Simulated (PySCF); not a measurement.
Gas-phase reaction: 2 SnS + 4 O → 2 SnO2 + S2. Level: ωB97X-V/def2-TZVP†; standard pressure 1 bar.

Energies from PySCF, thermal terms from the rigid-rotor harmonic-oscillator model, ideal gas at 1 bar. † marks an energy on the PBE0/def2-TZVP geometry and frequencies. Open shells (unrestricted): O (multiplicity 3, electronic degeneracy 9), S2 (multiplicity 3); the rest are closed-shell singlets. Spin-orbit splitting is ignored; it lowers the true energy and changes the entropy of O. Sn: scalar-relativistic def2 core potential, no spin-orbit coupling. SnO2: computed as isolated molecules; such fragments, hydroxides, amides, oligomers or adducts are transient or little studied in the gas. The harmonic model lacks anharmonicity and excited electronic states, which grow with temperature; levels with a mode under 35 cm⁻¹ are left out.

| T (K) | 1000/T (1/K) | log10 K |
|---|---|---|
| 1000 | 1.0000 | 31.49 |
| 1200 | 0.8333 | 22.73 |
| 1400 | 0.7143 | 16.46 |
| 1600 | 0.6250 | 11.77 |
| 1800 | 0.5556 | ? |
| 2000 | 0.5000 | 5.20 |

Problem. Fit log10 K = a + b·(1000/T) to the five rows, get the mean ΔH° and ΔS°, and predict log10 K at 1800 K.

Solution. Means: 1000/T = 0.7345, log10 K = 17.530. Sums of products about the means: Sxy = 7.76386, Sxx = 0.147640, so b = Sxy/Sxx = 52.59 and a = 17.530 − (52.59)×0.7345 = -21.10.
ΔH° = −R ln 10 × 1000 K × b = −19.145 × (52.59) = -1007 kJ; ΔS° = R ln 10 × a = -404 J/K. The run's own values go from -1007 kJ and -404 J/K at 1000 K to -1005 kJ and -403 J/K at 2000 K.
Prediction at 1800 K: -21.10 + (52.59)×0.5556 = 8.12. The computed value is 8.12, 0.00 from the line.
For scale, ΔH°(298 K) is -1003 kJ at this level, -975 kJ at ωB97M-V/def2-TZVP†, and runs from -2385 to 31 kJ over the 18 levels computed.
